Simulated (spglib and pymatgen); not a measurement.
# Zn(InS$_{2}$)$_{2}$: one structure

Space group P-3m1 (No. 164); a = 3.929 Å, b = 3.929 Å, c = 28.207 Å, α = 90.00°, β = 90.00°, γ = 120.00°

```json
[
 {"atom": "Zn", "site": "2d", "symmetry": "3m.", "x": "0.6667", "y": "0.3333", "z": "0.4636"},
 {"atom": "In", "site": "2d", "symmetry": "3m.", "x": "0.3333", "y": "0.6667", "z": "0.1245"},
 {"atom": "In", "site": "2c", "symmetry": "3m.", "x": "0.0000", "y": "0.0000", "z": "0.2677"},
 {"atom": "S", "site": "2d", "symmetry": "3m.", "x": "0.3333", "y": "0.6667", "z": "0.4446"},
 {"atom": "S", "site": "2d", "symmetry": "3m.", "x": "0.3333", "y": "0.6667", "z": "0.2100"},
 {"atom": "S", "site": "2d", "symmetry": "3m.", "x": "0.6667", "y": "0.3333", "z": "0.0839"},
 {"atom": "S", "site": "2d", "symmetry": "3m.", "x": "0.6667", "y": "0.3333", "z": "0.3104"}
]
```

Question: List the strongest reflections for Cu Kα radiation (λ = 1.54184 Å).

Answer: Simulated powder pattern, Cu Kα, λ = 1.54184 Å (kinematic, ideal powder, no thermal factors, no anomalous dispersion; the 30 strongest lines at most, above 1 %, up to 2θ = 90°):

| 2θ (°) | d (Å) | I/Imax (%) | hkl |
|---|---|---|---|
| 6.27 | 14.103 | 48 | (0002) |
| 9.41 | 9.402 | 65 | (0003) |
| 15.71 | 5.641 | 72 | (0005) |
| 18.88 | 4.701 | 15 | (0006) |
| 22.06 | 4.030 | 17 | (0007) |
| 26.38 | 3.378 | 9.8 | (1 0 -1 1)+(0 1 -1 1) |
| 26.95 | 3.308 | 100 | (1 0 -1 2)+(0 1 -1 2) |
| 27.88 | 3.200 | 35 | (0 1 -1 3)+(1 0 -1 3) |
| 29.14 | 3.065 | 54 | (1 0 -1 4)+(0 1 -1 4) |
| 30.68 | 2.914 | 19 | (1 0 -1 5)+(0 1 -1 5) |
| 32.48 | 2.756 | 13 | (0 1 -1 6)+(1 0 -1 6) |
| 34.50 | 2.600 | 27 | (1 0 -1 7)+(0 1 -1 7) |
| 36.70 | 2.448 | 9.0 | (0 1 -1 8)+(1 0 -1 8) |
| 39.07 | 2.305 | 43 | (1 0 -1 9)+(0 1 -1 9) |
| 41.59 | 2.172 | 32 | (1 0 -1 10)+(0 1 -1 10) |
| 44.23 | 2.048 | 11 | (0 1 -1 11)+(1 0 -1 11) |
| 46.21 | 1.965 | 62 | (1 1 -2 0) |
| 46.98 | 1.934 | 14 | (0 1 -1 12)+(1 0 -1 12) |
| 49.11 | 1.855 | 22 | (1 1 -2 5) |
| 49.84 | 1.829 | 23 | (0 1 -1 13)+(1 0 -1 13) |
| 51.77 | 1.766 | 10 | (1 1 -2 7) |
| 54.31 | 1.689 | 14 | (0 2 -2 2)+(2 0 -2 2) |
| 61.52 | 1.507 | 8.5 | (1 1 -2 12) |
| 62.07 | 1.495 | 10 | (0 2 -2 9)+(2 0 -2 9) |
| 69.02 | 1.361 | 8.7 | (0 1 -1 19)+(1 0 -1 19) |
| 69.15 | 1.358 | 12 | (1 1 -2 15) |
| 74.01 | 1.281 | 11 | (2 1 -3 2)+(1 2 -3 2) |
| 80.77 | 1.190 | 9.7 | (2 1 -3 9)+(1 2 -3 9) |
| 85.64 | 1.134 | 10 | (3 0 -3 0) |
| 88.34 | 1.106 | 8.6 | (1 2 -3 13)+(2 1 -3 13) |

Structure: Materials Project mp-2352785, relaxed with DFT. By spglib and pymatgen, symprec 0.01 Å.
